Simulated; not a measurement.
Cartesian coordinates (Å):
SMILES: BC=[SiH2]
```xyz
8

B      1.3498     0.3243    -0.0995
C      0.2226    -0.6799    -0.0060
Si    -1.3595    -0.0184     0.0955
H      2.4961    -0.0187    -0.1735
H      1.1043     1.5009    -0.1006
H      0.3855    -1.7541    -0.0013
H     -2.6203    -0.7957     0.1962
H     -1.5784     1.4417     0.0892
```
Charge 0, multiplicity 1.

Calculation: frozen-core CCSD(T)/cc-pVQZ // r2SCAN-D4/def2-TZVP.

HF energy: -354.37381 Ha
MP2 correlation energy: -0.41420 Ha

### Question
Estimate the CCSD correlation energy, the (T) correction, the total energy and the T1 diagnostic.

### Answer

- CCSD correlation energy = -0.44686 Ha
- (T) correction = -0.02044 Ha
- CCSD(T) total energy = -354.84111 Ha
- T1 diagnostic = 0.013
